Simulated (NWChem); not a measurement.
A series in which one site is exchanged, each optimised at PBE0/def2-SVP with NWChem, gas phase unless a solvent is named. All stand in one matching conformer (torsions within 35°), which need not be the lowest. Some are not confirmed as minima by frequencies. def2 effective core potentials on In; no spin-orbit coupling.

A: C=[CH][Ga]([CH3])[Cl] (C₃H₆ClGa; site = Ga)
B: C=[CH][Al]([CH3])[Cl] (C₃H₆AlCl; site = Al)
C: [CH](=C)[In]([Cl])[CH3] (C3H6ClIn; site = In)
D: C=CB(C)Cl (C$_{3}$H$_{6}$BCl; site = B)

Values for A:

```
Property                                                   Result
---------------------------------------------------------  ------
dipole (D), PBE0/def2-SVP                                    2.84
orbital gap (eV), PBE0/def2-SVP                              6.38
vertical ionisation energy, ΔSCF, CAM-B3LYP/def2-SVP (eV)    9.96
static polarisability, CAM-B3LYP/def2-SVPD (bohr³)           79.0
lowest singlet excitation, CAM-B3LYP/def2-SVPD, TDA (eV)     5.19
```

### Question
How do these values change for the other members?

### Answer
```
change from A                                                  B      C      D
---------------------------------------------------------  -----  -----  -----
dipole (D), PBE0/def2-SVP                                  -0.63  +0.77  -0.99
orbital gap (eV), PBE0/def2-SVP                            +0.27  -0.37  +0.13
vertical ionisation energy, ΔSCF, CAM-B3LYP/def2-SVP (eV)  +0.12  -0.35  +0.50
static polarisability, CAM-B3LYP/def2-SVPD (bohr³)          -3.2   +9.6  -12.6
lowest singlet excitation, CAM-B3LYP/def2-SVPD, TDA (eV)   +0.20  -0.28  +0.09
```
